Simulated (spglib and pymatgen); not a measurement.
Space group Pna2₁ (No. 33); a = 10.929 Å, b = 3.543 Å, c = 12.581 Å, α = 90.00°, β = 90.00°, γ = 90.00°

| atom | site | symmetry | x | y | z |
|---|---|---|---|---|---|
| Y | 4a | 1 | 0.4574 | 0.2772 | 0.1724 |
| Y | 4a | 1 | 0.2925 | 0.2785 | 0.4994 |
| Cu | 4a | 1 | 0.2379 | 0.8417 | 0.2834 |
| Cu | 4a | 1 | 0.0118 | 0.6623 | 0.3889 |
| O | 4a | 1 | 0.0762 | 0.2714 | 0.0277 |
| O | 4a | 1 | 0.0720 | 0.7258 | 0.2385 |
| O | 4a | 1 | 0.3753 | 0.1461 | 0.3360 |
| O | 4a | 1 | 0.1776 | 0.7799 | 0.4342 |
| O | 4a | 1 | 0.1740 | 0.2736 | 0.6446 |

**Question.** Generate every atomic position in the conventional cell.

**Answer.** 36 atoms, in fractional coordinates:

```tsv
atom	x	y	z
Y	0.0426	0.7772	0.6724
Y	0.4574	0.2772	0.1724
Y	0.5426	0.7228	0.6724
Y	0.9574	0.2228	0.1724
Y	0.2075	0.7785	0.9994
Y	0.2925	0.2785	0.4994
Y	0.7075	0.7215	0.9994
Y	0.7925	0.2215	0.4994
Cu	0.2379	0.8417	0.2834
Cu	0.2621	0.3417	0.7834
Cu	0.7379	0.6583	0.2834
Cu	0.7621	0.1583	0.7834
Cu	0.0118	0.6623	0.3889
Cu	0.4882	0.1623	0.8889
Cu	0.5118	0.8377	0.3889
Cu	0.9882	0.3377	0.8889
O	0.0762	0.2714	0.0277
O	0.4238	0.7714	0.5277
O	0.5762	0.2286	0.0277
O	0.9238	0.7286	0.5277
O	0.0720	0.7258	0.2385
O	0.4280	0.2258	0.7385
O	0.5720	0.7742	0.2385
O	0.9280	0.2742	0.7385
O	0.1247	0.6461	0.8360
O	0.3753	0.1461	0.3360
O	0.6247	0.8539	0.8360
O	0.8753	0.3539	0.3360
O	0.1776	0.7799	0.4342
O	0.3224	0.2799	0.9342
O	0.6776	0.7201	0.4342
O	0.8224	0.2201	0.9342
O	0.1740	0.2736	0.6446
O	0.3260	0.7736	0.1446
O	0.6740	0.2264	0.6446
O	0.8260	0.7264	0.1446
```

Structure: Materials Project mp-2882, relaxed with DFT. By spglib and pymatgen, symprec 0.01 Å.
